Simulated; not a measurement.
Input file for the program: R-r2SCAN/def2-TZVPPD on CH6Si (SMILES C[SiH3]) with ghost functions, monomers drawn apart or pushed together. Files ending in .json are basis or fitting sets from the Basis Set Exchange.

Input for the program:
```yaml
crystal:
  periodic: [false, false, false]
  atoms:
    - {symbol: C, position_ang: [-0.24462733, 1.45697577, 3.75363649]}
    - {symbol: Si, position_ang: [0.02896997, -0.34776556, 4.17694684]}
    - {symbol: H, position_ang: [-0.45097679, 1.56958603, 2.68849973]}
    - {symbol: H, position_ang: [0.63795347, 2.05156536, 3.99653579]}
    - {symbol: H, position_ang: [-1.08994835, 1.86324630, 4.31202457]}
    - {symbol: H, position_ang: [-1.16575324, -1.15981326, 3.84232113]}
    - {symbol: H, position_ang: [0.30965755, -0.51032044, 5.62538675]}
    - {symbol: H, position_ang: [1.18399748, -0.89752103, 3.42415456]}
basis:
  gaussian:
    orbitals: def2-TZVPPD.json
    ghost_atoms:
      - {symbol: P, position_ang: [0.06673866, -0.76527591, 0.76708122]}
      - {symbol: H, position_ang: [1.47347285, -0.91807722, 0.68297513]}
      - {symbol: H, position_ang: [-0.14264101, -2.09257009, 1.21707153]}
      - {symbol: H, position_ang: [-0.14437647, -1.09368071, -0.59705184]}
hamiltonian:
  xc: {name: r2SCAN}
scf: {lower_state_search: off}
```

It printed:

```
WARN dft: RAYON_NUM_THREADS=2 ignored (pool sized by the plan → 2); use --threads N
Functional definition: r2SCAN
these checks for a lower state are left out or cut short: stability, starts, cluster_reference, orbital_swaps, neighbouring_geometries, increment
integrals: 0.23 GiB planned
1300 factors; their error is unknown
mean field: 1.60 GiB planned
mean field evaluation 1: about -9005.1514 eV, gradient 5.4e1 eV
mean field evaluation 2: about -8999.6242 eV, gradient 6.5e1 eV
mean field evaluation 4: about -9011.7129 eV, gradient 1.4e0 eV
mean field evaluation 8: about -9011.6914 eV, gradient 4.6e-1 eV
mean field evaluation 16: about -9011.6917 eV, gradient 8.1e-6 eV
mean field -9011.69168573 eV, -331.1735611065 hartree, gradient 8.1e-6 eV, S^2 0.000000; 0 other end points of the search recorded, 0 dependent functions left out
reference -9011.69169958 eV, -331.1735616154 hartree; 13, 13 occupied and 273, 273 virtual orbitals, 1300 factors
Total energy: -9011.69169958 eV, -331.1735616154 hartree
Checks for a lower state left out: stability, starts, cluster_reference, orbital_swaps, neighbouring_geometries, increment
```

Self-consistency was reached.

Cost: around 8 core-seconds (rough).
